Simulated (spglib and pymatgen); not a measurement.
## Rb2AgAu3I8: a form to analyse

The cell below is in an arbitrary setting: basis, origin, orientation and order of atoms are not standard.

```xyz
28
Lattice="-3.0409 -2.5068 6.7011 -0.7227 -17.7108 -16.1019 6.7072 -16.0642 -16.4444" Properties=species:S:1:pos:R:3 pbc="T T T"
Ag     2.0058   -23.0918   -15.9429
Ag    -0.0577   -13.8573   -11.0606
Au     2.8072   -27.7601   -18.3734
Au     0.4397   -14.2289    -5.2768
Au    -1.4455    -4.9549    -0.4028
Au     4.1163   -14.2834   -10.4988
Au     0.9740   -18.4746   -13.5017
Au    -0.8097    -7.5163     1.0763
I      2.2084   -15.5350   -11.7161
I     -0.2603   -21.4142   -15.2873
I     -2.0200   -10.2111    -0.7385
I      0.6104   -25.5809   -16.4296
I      1.3377   -11.3683   -10.5738
I      0.2057    -4.7127    -4.0312
I     -0.6052   -11.0587    -6.7380
I      0.2490   -16.7093   -15.3721
I      0.9272   -29.2449   -19.5640
I      1.6990   -20.2399   -11.6314
I      2.4651   -14.5257    -6.8704
I     -1.2443   -17.8980   -12.1223
I      3.1924   -19.0511   -14.8812
I      2.5532   -25.8904   -20.2655
I     -1.4710   -14.7761    -8.7411
I      3.4191   -22.1731   -18.2624
Rb     0.8138   -17.7762    -8.7073
Rb    -0.5885    -8.3951    -3.8555
Rb     2.5365   -28.5540   -23.1480
Rb    -1.9066   -21.6798   -11.5951
```

Question: What is the symmetry of this crystal? Give space group, standard cell and sites.

Answer: Monoclinic, point group 2/m, Pearson symbol mS56; the primitive cell holds 28 atoms. Sites, in one of the equivalent choices of origin:

Space group C2/c (No. 15); a = 13.554 Å, b = 7.618 Å, c = 21.290 Å, α = γ = 90.00°, β = 101.95°

```tsv
atom	site	symmetry	x	y	z
Rb	8f	1	0.2037	0.4710	0.0939
Ag	4e	2	0.0000	0.0155	0.7500
Au	8f	1	0.4048	0.0035	0.1983
Au	4a	-1	0.0000	0.0000	0.0000
I	8f	1	0.3290	0.2638	0.2511
I	8f	1	0.1912	0.0317	0.5632
I	8f	1	0.0352	0.2309	0.3558
I	8f	1	0.4498	0.2242	0.0646
```

Coordinates from mp-570536 of the Materials Project (computed, not measured). By spglib and pymatgen, symprec 0.01 Å.
